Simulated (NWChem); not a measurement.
|  | SMILES | formula | geometry optimised at |
|---|---|---|---|
| A | ClC(Br)Br | CHBr2Cl | PBE-D3(BJ)/def2-SVP |
| B | CB1COC1=O | C3H5BO2 | PBE-D3(BJ)/def2-SVP |
| C | [CH3][AlH2] | CH5Al | PBE0/def2-SVP |
| D | C=C([SiH3])Cl | C2H5ClSi | PBE-D3(BJ)/def2-SVP |

Question: Rank by dipole moment, lowest first, as NWChem gives it at LC-wPBE (HJS exchange hole, range parameter 0.4 per bohr)/6-31G*. Flexible species stand in one conformer each, which need not be the lowest.

Answer: C (0.72 D), A (1.16 D), D (1.72 D), B (4.76 D)
